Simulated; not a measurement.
A self-consistent single point of a (110) slab of Sr (cut from a parent of space group no. 225; 8 atoms in the cell) with the unnamed code.

Computed with PBE-D3BJ, PAW files (plane waves; the unnamed code).

```xyz
8
Lattice="6.1606 0.0000 0.0000 0.0000 8.7125 0.0000 0.0000 0.0000 22.4352" Properties=species:S:1:pos:R:3 pbc="T T T"
Sr     0.0000     5.4453    10.1451
Sr     3.0803     3.2672     8.0000
Sr     3.0803     7.6234     8.0000
Sr     0.0000     1.0891    10.1451
Sr     0.0000     1.0891    14.4352
Sr     3.0803     7.6234    12.2901
Sr     3.0803     3.2672    12.2901
Sr     0.0000     5.4453    14.4352
```

Reference input (self-consistent single point, DFT, PBE, plane waves, PAW files): basis.ecutwfc = 420 eV; kpoints.mp_grid.grid = 4 3 1; hamiltonian.xc = pbe; hamiltonian.pseudopotentials = {kind: paw} (the program's default PAW files); scf.occupations.method = fermi_dirac; scf.occupations.width = 0.1 eV. This run's input differs from it in these lines:

```diff
@@ -22,2 +22,3 @@
   xc: pbe
+  dispersion: d3bj
   pseudopotentials:
```

Output, abridged:

```
SCF iter   1: F=—  HF=-28353.863341 eV  |F-HF|=—  |Δ(HF+E_count)|=         —  Δρ=6.83e-3  dr2=1.14e1  ethr=3.10e-3  ⟨swp⟩=20.5  Hψ=2117  notcnv=0
all-band conjugate gradients solve this SCF's bands
preconditioner: auto → LDOS
SCF iter   2: F=—  HF=-28352.805694 eV  |F-HF|=—  |Δ(HF+E_count)|=    1.06e0  Δρ=4.43e-3  dr2=3.91e0  ethr=3.10e-3  ⟨swp⟩=17.0  Hψ=3117  notcnv=0
automatic band count: the SCF goes on with 56 bands, as 48 were too few: the levels above may hold too much charge
   [... lines left out ...]
SCF iter   7: F=—  HF=-28352.421608 eV  |F-HF|=—  |Δ(HF+E_count)|=   3.59e-6  Δρ=2.40e-5  dr2=2.32e-5  ethr=2.25e-7  ⟨swp⟩=2.2  Hψ=524  notcnv=0
SCF iter   8: F=—  HF=-28352.421446 eV  |F-HF|=—  |Δ(HF+E_count)|=   1.62e-4  Δρ=6.51e-6  dr2=6.93e-6  ethr=2.90e-8  ⟨swp⟩=3.3  Hψ=729  notcnv=0
SCF iter   9: F=—  HF=-28352.421445 eV  |F-HF|=—  |Δ(HF+E_count)|=   5.72e-7  Δρ=1.72e-6  dr2=3.92e-7  ethr=8.67e-9  ⟨swp⟩=1.8  Hψ=345  notcnv=0
SCF iter  10: F=-28352.421445 eV  HF=-28352.421445 eV  |F-HF|=4.87e-10  |Δ(HF+E_count)|=   2.97e-8  Δρ=5.82e-7  dr2=1.03e-8  ethr=1.25e-10  ⟨swp⟩=15.8  Hψ=1777  notcnv=0
SCF 1 converged in 10 iterations: F = -28352.421445 eV  dr2 = 1.03e-8
Free energy (F): -28352.421445 eV
Internal energy: -28352.030085 eV  (E = F + TS)
E sigma→0 (E₀):  -28352.225765 eV
Entropy (-TS):   -0.391361 eV (-48.920 meV/atom)
Fermi energy:    0.353627 eV
--- Forces (eV/Å), atoms counted from 1 ---
  atom   1  Sr     0.00000000     0.00000000     0.09298021
  atom   2  Sr     0.00000000    -0.00000000     0.14129640
  atom   3  Sr    -0.00000000     0.00000000     0.14129640
  atom   4  Sr     0.00000000     0.00000000     0.09298021
  atom   5  Sr     0.00000000    -0.00000000    -0.14129640
  atom   6  Sr     0.00000000     0.00000000    -0.09298021
  atom   7  Sr     0.00000000     0.00000000    -0.09298021
  atom   8  Sr     0.00000000     0.00000000    -0.14129640
--- Stress (GPa, compression-positive) ---
       -0.622418       0.000000       0.000000
        0.000000      -0.325257       0.000000
        0.000000       0.000000      -0.297166
  P = ⅓ Tr σ = -0.4149 GPa (-4.149 kbar)
  The stress holds the Pulay correction. Without it, at fixed plane waves, as pw.x and ABINIT print it: P = -0.4153 GPa
```

The run converged in 10 iterations. Against the reference run the largest force goes from 0.107 to 0.141 eV/Å.

The starting cell comes from a database of computed structures (which also holds hypothetical and non-ambient phases and stackings), without a prior relaxation at this level. The slab is cut from that crystal, and its faces are unrelaxed. Its lattice was rescaled in the plane by a random factor within 2.5 % of one.

Cost on one core of a shared machine: roughly 30 s.

Keys are those of the unnamed code.
